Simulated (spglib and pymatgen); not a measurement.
Space group P2₁/c (No. 14); a = 6.1309 Å, b = 6.1028 Å, c = 10.5859 Å, α = γ = 90.00°, β = 125.20°

| atom | site | symmetry | x | y | z |
|---|---|---|---|---|---|
| Ba | 4e | 1 | 0.7466 | 0.4973 | 0.2485 |
| La | 2c | -1 | 0.0000 | 0.0000 | 0.5000 |
| Ir | 2b | -1 | 0.5000 | 0.5000 | 0.5000 |
| O | 4e | 1 | 0.7513 | 0.2165 | 0.0093 |
| O | 4e | 1 | 0.2737 | 0.2574 | 0.4900 |
| O | 4e | 1 | 0.7081 | 0.0019 | 0.2286 |

Task: List all atoms of the conventional cell.

Result: 20 atoms, in fractional coordinates:

```
atom       x       y       z
----  ------  ------  ------
Ba    0.2534  0.5027  0.7515
Ba    0.2534  0.9973  0.2515
Ba    0.7466  0.0027  0.7485
Ba    0.7466  0.4973  0.2485
La    0.0000  0.0000  0.5000
La    0.0000  0.5000  0.0000
Ir    0.5000  0.0000  0.0000
Ir    0.5000  0.5000  0.5000
O     0.2487  0.7165  0.4907
O     0.2487  0.7835  0.9907
O     0.7513  0.2165  0.0093
O     0.7513  0.2835  0.5093
O     0.2737  0.2426  0.9900
O     0.2737  0.2574  0.4900
O     0.7263  0.7426  0.5100
O     0.7263  0.7574  0.0100
O     0.2919  0.5019  0.2714
O     0.2919  0.9981  0.7714
O     0.7081  0.0019  0.2286
O     0.7081  0.4981  0.7286
```

The structure is the DFT-relaxed one (GGA, GGA+U or r2SCAN) of Materials Project entry mp-1188273. By spglib and pymatgen, symprec 0.01 Å.
